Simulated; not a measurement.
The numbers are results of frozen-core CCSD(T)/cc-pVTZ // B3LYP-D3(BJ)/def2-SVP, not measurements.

Input for the program:
```yaml
crystal:
  periodic: [false, false, false]
  atoms:
    - { symbol: Br, position_ang: [1.758485, 0.197709, -1.47822] }
    - { symbol: Ge, position_ang: [0.000004, 0.000004, 0.000003] }
    - { symbol: Br, position_ang: [0.692416, -1.162331, 1.867096] }
    - { symbol: Br, position_ang: [-1.732125, -1.135301, -1.013546] }
    - { symbol: Br, position_ang: [-0.718779, 2.099918, 0.624666] }
basis:
  gaussian: { orbitals: cc-pVTZ }
correlation:
  method: ccsd_t
```

Output:

```
Functional definition: HF
1423 factors; integrals over basis functions are off by at most 3.9e-4 eV
mean field evaluation 1: about -336478.9035 eV, gradient 2.5e1 eV
mean field evaluation 2: about -336478.9609 eV, gradient 2.5e1 eV
mean field evaluation 4: about -336480.8808 eV, gradient 1.9e0 eV
mean field evaluation 8: about -336480.9112 eV, gradient 1.5e-1 eV
mean field evaluation 16: about -336479.8766 eV, gradient 2.0e1 eV
mean field -336480.91136384 eV, -12365.4454176679 hartree, gradient 2.4e-6 eV, S^2 0.000000; 0 other end points of the search recorded, 0 dependent functions left out
45 core orbitals not correlated
reference -336480.91136384 eV, -12365.4454176679 hartree; 41, 41 occupied and 129, 129 virtual orbitals, 1423 factors
second order -29.14913684 eV of doubles, -0.00000000 eV of singles
cycle   1  -29.12840232 eV  change    2.1e-2 eV  update   1.1e-1
cycle   2  -29.83810126 eV  change   -7.1e-1 eV  update   3.0e-2
cycle   3  -29.94232500 eV  change   -1.0e-1 eV  update   1.4e-2
cycle   4  -29.92064414 eV  change    2.2e-2 eV  update   3.1e-3
cycle   5  -29.92047839 eV  change    1.7e-4 eV  update   1.3e-3
cycle   6  -29.92046452 eV  change    1.4e-5 eV  update   3.0e-4
cycle   7  -29.92023142 eV  change    2.3e-4 eV  update   1.1e-4
cycle   8  -29.92024567 eV  change   -1.4e-5 eV  update   3.0e-5
perturbative correction -1.28960641 eV, -0.0473921614 hartree
Total energy: -336512.12121592 eV, -12366.5923585771 hartree
```

Cost: very roughly 2.1 core-minutes.
